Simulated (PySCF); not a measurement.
Gas-phase reaction: C2H2 (acetylene) + 6 C3H8 → 5 C4H10 (isobutane)

Computed with PySCF (xtb for GFN2) and rigid-rotor harmonic-oscillator thermochemistry at 1 bar. The comparison is the NASA 1993 polynomial table, which mixes measured and estimated data. † marks an energy on the PBE0/def2-TZVP geometry and frequencies; other levels use their own. 6-31G* has spherical d functions here. All species are closed-shell singlets. B3LYP is the form with VWN-RPA correlation. The harmonic model lacks anharmonicity and excited electronic states, which grow with temperature; levels with a mode under 35 cm⁻¹ are left out. Internal rotation in C3H8, C4H10 (isobutane) is treated as a harmonic vibration of one conformer, which makes the entropy rough.

log10 K (1 bar standard state):

| T (K) | table | B3LYP/6-31G* | BLYP/def2-TZVP† | GFN2-xTB |
|---|---|---|---|---|
| 1000 | -3.3 | -4.7 | -8.5 | -1.3 |
| 1200 | -5.6 | -6.8 | -9.9 | -3.9 |
| 1800 | -9.2 | -10.2 | -12.1 | -8.1 |
| 2000 | -9.9 | -10.8 | -12.6 | -8.9 |
| 2500 | -11.1 | -11.9 | -13.2 | -10.3 |
Ten kJ in ΔG° is worth 0.52 decades in K at 1000 K and 0.21 at 2500 K.
